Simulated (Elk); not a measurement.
## How the functional moves the magnetism of RbGdBr3

How far do the magnetic results of RbGdBr3 hang on the functional?

Main program and level: Elk 11.2.3 (patched build); several functionals; all-electron APW+lo, Dirac cores, scalar-relativistic bands.

## Step 1: Starting point

It takes space group Pm-3m (No. 221, cubic). Conventional cell: a = 5.521 Å, b = 5.521 Å, c = 5.521 Å, α = 90.00°, β = 90.00°, γ = 90.00°. Rb has 12 Br at 3.90 Å nearest. Nearest to Gd lie 6 Br at 2.76 Å. Nearest to Br lie 2 Gd at 2.76 Å and 4 Rb at 3.90 Å. invented: CsEuCl3 (Pm-3m) with Gd for Eu, Br for Cl, Rb for Cs. Farther neighbours and most contacts between anions are not listed.

Coordinates:

```cif
data_structure
_symmetry_space_group_name_H-M 'P 1'
_symmetry_Int_Tables_number 1
_cell_length_a 5.5206
_cell_length_b 5.5206
_cell_length_c 5.5206
_cell_angle_alpha 90.000
_cell_angle_beta 90.000
_cell_angle_gamma 90.000
_cell_volume 168.25
loop_
_atom_site_label
_atom_site_type_symbol
_atom_site_fract_x
_atom_site_fract_y
_atom_site_fract_z
_atom_site_occupancy
Rb1 Rb 0.00000 0.00000 0.00000 1
Gd2 Gd 0.50000 0.50000 0.50000 1
Br3 Br 0.50000 0.50000 0.00000 1
Br4 Br 0.50000 0.00000 0.50000 1
Br5 Br 0.00000 0.50000 0.50000 1
```

The cell is a made-up one and need not be a known phase.

## Step 2: Set 1 (LDA (Perdew-Wang)), start ferro +

Each set takes another functional on the same cell and mesh.

Moments are seeded by fields in the spheres (the last three columns under atoms), set against the wanted direction and reduced each loop.

elk.in reads:

```
tasks
  0

xctype
  3

rgkmax
  7.0

nempty
  12

swidth
  0.005

reducebf
  0.6

epsengy
  1e-05

maxscl
  100

lmaxi
  3

nxlo
  3

spinpol
  .true.

sppath
  './'

avec
  10.43234267511 0.00000000000 0.00000000000
  0.00000000000 10.43234267511 0.00000000000
  0.00000000000 0.00000000000 10.43234267511

atoms
  3
  'Rb.in'
  1
  0.0000000000 0.0000000000 0.0000000000   0.000000 0.000000 0.000000
  'Gd.in'
  1
  0.5000000000 0.5000000000 0.5000000000   0.000000 0.000000 -0.750000
  'Br.in'
  3
  0.5000000000 0.5000000000 0.0000000000   0.000000 0.000000 0.000000
  0.5000000000 0.0000000000 0.5000000000   0.000000 0.000000 0.000000
  0.0000000000 0.5000000000 0.5000000000   0.000000 0.000000 0.000000

ngridk
  4 4 4

dft+u
  1 1
  2 3 0.220496 0.000000
```

The run is started by

```
> OMP_NUM_THREADS=4 elk
```

Numbers of over 12 decimals in the logs are rounded to 6 here.

The program printed:

```text
Warning(gndstate): forces or DFT+U at lmaxo under 8 : 6
  [figures from our tests cut]: type lmaxo 8 and lmaxapw 10

--- INFO.OUT ---
┌─────────────────────────┐
│ Elk code version 11.2.3 │
└─────────────────────────┘

All units are atomic (Hartree, Bohr, etc.)

┌─────────────────────────────────────────────────┐
│ Ground-state run starting from atomic densities │
└─────────────────────────────────────────────────┘

Lattice vectors :
   10.43234268       0.000000000       0.000000000
   0.000000000       10.43234268       0.000000000
   0.000000000       0.000000000       10.43234268

Species : 1 (Rb)
 parameters loaded from : Rb.in
 name : rubidium
 nuclear charge    :   -37.00000000
 electronic charge :    37.00000000
 atomic mass :    155798.2686
 muffin-tin radius :    2.600000000
 number of radial points in muffin-tin :    597
 inner part over the whole radius :   0.9947532429E-02
 number on inner part of muffin-tin    :    424
 approximate nuclear radius :   0.7999050501E-04
 number of mesh points to nuclear radius :    207
 atomic positions (lattice), magnetic fields (Cartesian) :
  1 :   0.00000000  0.00000000  0.00000000    0.00000000  0.00000000  0.00000000

Species : 2 (Gd)
 parameters loaded from : Gd.in
 name : gadolinium
 nuclear charge    :   -64.00000000
 electronic charge :    64.00000000
 atomic mass :    286649.2145
 muffin-tin radius :    2.781784566
 number of radial points in muffin-tin :    697
 inner part over the whole radius :   0.9895218489E-02
 number on inner part of muffin-tin    :    499
 approximate nuclear radius :   0.9600684756E-04
 number of mesh points to nuclear radius :    256
 atomic positions (lattice), magnetic fields (Cartesian) :
  1 :   0.50000000  0.50000000  0.50000000    0.00000000  0.00000000 -0.75000000

Species : 3 (Br)
 parameters loaded from : Br.in
 name : bromine
 nuclear charge    :   -35.00000000
 electronic charge :    35.00000000
 atomic mass :    145656.0816
 muffin-tin radius :    2.384386771
 number of radial points in muffin-tin :    497
 inner part over the whole radius :   0.9952984458E-02
 number on inner part of muffin-tin    :    352
 approximate nuclear radius :   0.7858070945E-04
 number of mesh points to nuclear radius :    172
 atomic positions (lattice), magnetic fields (Cartesian) :
  1 :   0.50000000  0.50000000  0.00000000    0.00000000  0.00000000  0.00000000
  2 :   0.50000000  0.00000000  0.50000000    0.00000000  0.00000000  0.00000000
  3 :   0.00000000  0.50000000  0.50000000    0.00000000  0.00000000  0.00000000

Total number of atoms per unit cell :    5
Total muffin-tin volume :    334.1407094
 ratio of muffin-tin to unit cell volume :   0.2942956604

Spin treatment :
 spin-polarised
 global magnetic field (Cartesian) :    0.000000000       0.000000000       0.000000000
 collinear magnetisation in z-direction

Number of Bravais lattice symmetries :   48
Number of crystal symmetries         :   48
Crystal has inversion symmetry
Real symmetric eigensolver will be used

k-point grid :      4     4     4
k-point offset :    0.000000000       0.000000000       0.000000000
k-point set is reduced with full crystal symmetry group
Total number of k-points :       10

Muffin-tin radius times maximum |G+k| :    7.000000000
 using average radius
Maximum |G+k| for APW functions       :    2.792194169
Maximum (1/2)|G+k|²                   :    3.898174138
Maximum |G| for potential and density :    12.00000000
Constant for pseudocharge density :    8
 order of it for each species :   15  15  15
 order of it for pair densities of each species (exact exchange by exxq0 0: 15) :   10  12   8
Radial integration step length :    1

G-vector grid sizes :     40    40    40
Number of G-vectors :    33059

Maximum angular momentum used for
 APW functions            :    8
 outer part of muffin-tin :    6
 inner part of muffin-tin :    3

Number of empty states         :     60
Total number of valence states :    200
Total number of core states    :    128

Third-order local-orbitals added for an l without core states : T
Total number of local-orbitals :    237

Exchange-correlation functional :      3     0     0
 Perdew-Wang/Ceperley-Alder, Phys. Rev. B 45, 13244 (1992)
 gradient requirement :    0
 local density approximation (LDA)

DFT+U calculation
 fully localised limit (FLL)
 see Phys. Rev. B 52, R5467 (1995)
 species : 2 (Gd), l = 3, U =   0.22049600, J =   0.00000000

Smearing type :    3
 Fermi-Dirac
Smearing width :   0.5000000000E-02
Effective electronic temperature (K) :    1578.875124

Mixing type :    3
 Broyden mixing, J. Phys. A: Math. Gen. 17, L317 (1984)

Kohn-Sham potential initialised from atomic data

┌──────────────────────────────┐
│ Self-consistent loop started │
└──────────────────────────────┘

┌─────────────────┐
│ Loop number : 1 │
└─────────────────┘

Energies :
 Fermi                       :    -0.20987707893712E-01
 sum of occupied eigenvalues :     -13258.955608594
 electron kinetic            :      23371.880427027
 core electron kinetic       :      22390.793516388
 Coulomb                     :     -44825.882653765
 Coulomb potential           :     -35749.629070564
 nuclear-nuclear             :     -1908.8676763935
 electron-nuclear            :     -50116.200117019
 Hartree                     :      7199.1851396479
 Madelung                    :     -26951.068118483
 xc potential                :     -880.71877282717
 xc effective B-field        :    -0.457595
 external B-field            :      0.000000
 exchange                    :     -589.02661612771
 correlation                 :     -19.315154687518
 DFT+U                       :     0.787622
 electron entropic           :    -0.14031333376192E-01
 total energy                :     -22061.570407151
 (external B-field energy excluded from total)

Density of states at Fermi energy :    168.5024310
 (states/Hartree/unit cell)

Estimated indirect band gap :   0.6207627080E-01
 from k-point 10 to k-point 10
Estimated direct band gap   :   0.6207627080E-01
 at k-point 10

Charges :
 core                        :    128.0000000
 valence                     :    78.00000000
 interstitial                :    7.273430321
 muffin-tins (core leakage)
  species : 1 (Rb)
   atom 1                    :    35.30480992     (  0.8914014100E-04)
  species : 2 (Gd)
   atom 1                    :    62.86995261     (  0.6796949471E-05)
  species : 3 (Br)
   atom 1                    :    33.51726905     (  0.2037266061E-04)
   atom 2                    :    33.51726905     (  0.2037266061E-04)
   atom 3                    :    33.51726905     (  0.2037266061E-04)
 total in muffin-tins        :    198.7265697
 total calculated charge     :    205.9995536
 total charge                :    206.0000000
 error                       :   0.4463823537E-03

Moments :
 interstitial                :   0.5266872039E-01
 muffin-tins
  species : 1 (Rb)
   atom 1                    :   0.1063350654E-03
  species : 2 (Gd)
   atom 1                    :    5.938630038
  species : 3 (Br)
   atom 1                    :   0.2853872977E-02
   atom 2                    :   0.2853872977E-02
   atom 3                    :   0.2853872977E-02
 total in muffin-tins        :    5.947297992
 total moment                :    5.999966713

[... earlier loops left out ...]

┌──────────────────┐
│ Loop number : 27 │
└──────────────────┘

Energies :
 Fermi                       :     0.194175
 sum of occupied eigenvalues :     -13238.118824373
 electron kinetic            :      23355.886761177
 core electron kinetic       :      22392.938231600
 Coulomb                     :     -44810.928796115
 Coulomb potential           :     -35789.228003900
 nuclear-nuclear             :     -1908.8676763935
 electron-nuclear            :     -50046.629110124
 Hartree                     :      7144.5679904022
 Madelung                    :     -26916.314794165
 xc potential                :     -804.10838407309
 xc effective B-field        :    -0.669198
 external B-field            :      0.000000
 exchange                    :     -587.77445491459
 correlation                 :     -19.260658038585
 DFT+U                       :     0.769436
 electron entropic           :    -0.51137341654007E-02
 total energy                :     -22061.312825871
 (external B-field energy excluded from total)

Density of states at Fermi energy :    62.89506248
 (states/Hartree/unit cell)

Estimated indirect band gap :   0.3570808073E-02
 from k-point 5 to k-point 3
Estimated direct band gap   :   0.1081923507E-01
 at k-point 4

Charges :
 core                        :    128.0000000
 valence                     :    78.00000000
 interstitial                :    7.921676249
 muffin-tins (core leakage)
  species : 1 (Rb)
   atom 1                    :    35.35279412     (  0.8700810957E-04)
  species : 2 (Gd)
   atom 1                    :    62.19613558     (  0.6729365374E-05)
  species : 3 (Br)
   atom 1                    :    33.50979802     (  0.2003108190E-04)
   atom 2                    :    33.50979802     (  0.2003108190E-04)
   atom 3                    :    33.50979802     (  0.2003108190E-04)
 total in muffin-tins        :    198.0783238
 total calculated charge     :    205.9992956
 total charge                :    206.0000000
 error                       :   0.7043956521E-03

Moments :
 interstitial                :   0.3355096281
 muffin-tins
  species : 1 (Rb)
   atom 1                    :   0.2312552791E-02
  species : 2 (Gd)
   atom 1                    :    7.352025993
  species : 3 (Br)
   atom 1                    :   0.6247580405E-03
   atom 2                    :   0.6247580405E-03
   atom 3                    :   0.6247580405E-03
 total in muffin-tins        :    7.356212820
 total moment                :    7.691722448

┌──────────────────────────────┐
│ Self-consistent loop stopped │
└──────────────────────────────┘

Warning : forces or DFT+U at lmaxo under 8 : 6

Wrote STATE.OUT
```

It took 2.1 min on 4 threads of Arm Neoverse V1, shared host; peak memory 0.52 GiB.

Spin moment in the muffin-tin sphere by atom:

| atom | spin moment in the muffin-tin sphere (μB) |
| --- | --- |
| Rb1 | 0.00 |
| Gd2 | 7.35 |
| Br3 | 0.00 |
| Br4 | 0.00 |
| Br5 | 0.00 |

Numbers from this step:

```
magnetization : 7.692 μB
final state   : ferromagnetic
```

After 27 cycles the largest moment stands at 7.35 μB.

## Step 3: Set 2 (PBE), start ferro +

elk.in, as its differences from that of step 2:

```diff
@@ -4,3 +4,3 @@
 xctype
-  3
+  20
```

The run is started by

```
> OMP_NUM_THREADS=4 elk
```

The program printed:

```text
Warning(gndstate): forces or DFT+U at lmaxo under 8 : 6
  [figures from our tests cut]: type lmaxo 8 and lmaxapw 10

--- INFO.OUT ---
┌─────────────────────────┐
│ Elk code version 11.2.3 │
└─────────────────────────┘

All units are atomic (Hartree, Bohr, etc.)

┌─────────────────────────────────────────────────┐
│ Ground-state run starting from atomic densities │
└─────────────────────────────────────────────────┘

Lattice vectors :
   10.43234268       0.000000000       0.000000000
   0.000000000       10.43234268       0.000000000
   0.000000000       0.000000000       10.43234268

Species : 1 (Rb)
 muffin-tin radius :    2.600000000
 atomic positions (lattice), magnetic fields (Cartesian) :
  1 :   0.00000000  0.00000000  0.00000000    0.00000000  0.00000000  0.00000000

Species : 2 (Gd)
 muffin-tin radius :    2.781784566
 atomic positions (lattice), magnetic fields (Cartesian) :
  1 :   0.50000000  0.50000000  0.50000000    0.00000000  0.00000000 -0.75000000

Species : 3 (Br)
 muffin-tin radius :    2.384386771
 atomic positions (lattice), magnetic fields (Cartesian) :
  1 :   0.50000000  0.50000000  0.00000000    0.00000000  0.00000000  0.00000000
  2 :   0.50000000  0.00000000  0.50000000    0.00000000  0.00000000  0.00000000
  3 :   0.00000000  0.50000000  0.50000000    0.00000000  0.00000000  0.00000000

Total number of atoms per unit cell :    5
Total muffin-tin volume :    334.1407094
 ratio of muffin-tin to unit cell volume :   0.2942956604

Spin treatment :
 spin-polarised
 global magnetic field (Cartesian) :    0.000000000       0.000000000       0.000000000
 collinear magnetisation in z-direction

Number of Bravais lattice symmetries :   48
Number of crystal symmetries         :   48
[...]
Madelung                    :     -26932.164800787
 xc potential                :     -818.59187592999
 xc effective B-field        :    -0.709807
 external B-field            :      0.000000
 exchange                    :     -617.69238467115
 correlation                 :     -10.625618476177
 DFT+U                       :     0.769447
 electron entropic           :    -0.44450057252669E-02
 total energy                :     -22082.248479690
 (external B-field energy excluded from total)

Density of states at Fermi energy :    54.44246082
 (states/Hartree/unit cell)

Estimated indirect band gap :   0.5833983924E-02
 from k-point 1 to k-point 1
Estimated direct band gap   :   0.5833983924E-02
 at k-point 1

Charges :
 core                        :    128.0000000
 valence                     :    78.00000000
 interstitial                :    7.838238265
 muffin-tins (core leakage)
  species : 1 (Rb)
   atom 1                    :    35.36827406     (  0.9208369758E-04)
  species : 2 (Gd)
   atom 1                    :    62.19341081     (  0.1112864688E-04)
  species : 3 (Br)
   atom 1                    :    33.53335896     (  0.2575111523E-04)
   atom 2                    :    33.53335896     (  0.2575111523E-04)
   atom 3                    :    33.53335896     (  0.2575111523E-04)
 total in muffin-tins        :    198.1617617
 total calculated charge     :    205.9992748
 total charge                :    206.0000000
 error                       :   0.7252445063E-03

Moments :
 interstitial                :   0.4196851866
 muffin-tins
  species : 1 (Rb)
   atom 1                    :   0.2941697463E-02
  species : 2 (Gd)
   atom 1                    :    7.452710060
  species : 3 (Br)
   atom 1                    :  -0.3050683883E-02
   atom 2                    :  -0.3050683883E-02
   atom 3                    :  -0.3050683883E-02
 total in muffin-tins        :    7.446499705
 total moment                :    7.866184892

┌──────────────────────────────┐
│ Self-consistent loop stopped │
└──────────────────────────────┘

Warning : forces or DFT+U at lmaxo under 8 : 6

Wrote STATE.OUT
```

The job ended after 4.1 min (4 threads; peak memory 0.72 GiB).

Spin moment in the muffin-tin sphere by atom:

| atom | spin moment in the muffin-tin sphere (μB) |
| --- | --- |
| Rb1 | 0.00 |
| Gd2 | 7.45 |
| Br3 | 0.00 |
| Br4 | 0.00 |
| Br5 | 0.00 |

This step gave:

```
magnetization : 7.866 μB
final state   : ferromagnetic
```

The largest moment moves by +0.10 μB from set 1, at 1.9 times its CPU time.

## Step 4: Set 3 (PBEsol), start ferro +

elk.in, as its differences from that of step 3:

```diff
@@ -4,3 +4,3 @@
 xctype
-  20
+  22
```

The run is started by

```
> OMP_NUM_THREADS=4 elk
```

The program printed:

```text
Warning(gndstate): forces or DFT+U at lmaxo under 8 : 6
  [figures from our tests cut]: type lmaxo 8 and lmaxapw 10

--- INFO.OUT ---
┌─────────────────────────┐
│ Elk code version 11.2.3 │
└─────────────────────────┘

All units are atomic (Hartree, Bohr, etc.)

┌─────────────────────────────────────────────────┐
│ Ground-state run starting from atomic densities │
└─────────────────────────────────────────────────┘

Lattice vectors :
   10.43234268       0.000000000       0.000000000
   0.000000000       10.43234268       0.000000000
[...]
Moments :
 interstitial                :   0.4089656981
 muffin-tins
  species : 1 (Rb)
   atom 1                    :   0.2619089542E-02
  species : 2 (Gd)
   atom 1                    :    7.426955904
  species : 3 (Br)
   atom 1                    :  -0.3900316434E-02
   atom 2                    :  -0.3900316434E-02
   atom 3                    :  -0.3900316434E-02
 total in muffin-tins        :    7.417874044
 total moment                :    7.826839743

┌──────────────────────────────┐
│ Self-consistent loop stopped │
└──────────────────────────────┘

Warning : forces or DFT+U at lmaxo under 8 : 6

Wrote STATE.OUT

[key lines of the parts left out:]
total energy                :     -22071.415582610
```

It took 4.3 min on 4 threads; peak memory 0.72 GiB.

This step gave:

```yaml
magnetization: 7.827 μB
final_state: ferromagnetic
largest_moment: 7.427 μB
```

The largest moment moves by -0.03 μB from set 2, at 1.0 times its CPU time.

(Continued in part 2 of 2.)

[Logs and program files are shortened in this print: banners, set-up blocks, solver, clock and traceback lines can be left out without a mark of their own.]

[Logs are printed without paths, hosts, clocks, repeated set-up lines and the standing remarks that a program may print on its own settings, such as how far it seeks lower states.]

[Hosts, paths, dates, database ids (printed as entryN), source tags and the programs' standing remarks are cut or masked in the printed files.]

[Where a cell is said to come from a database of computed structures, the database is the Materials Project.]
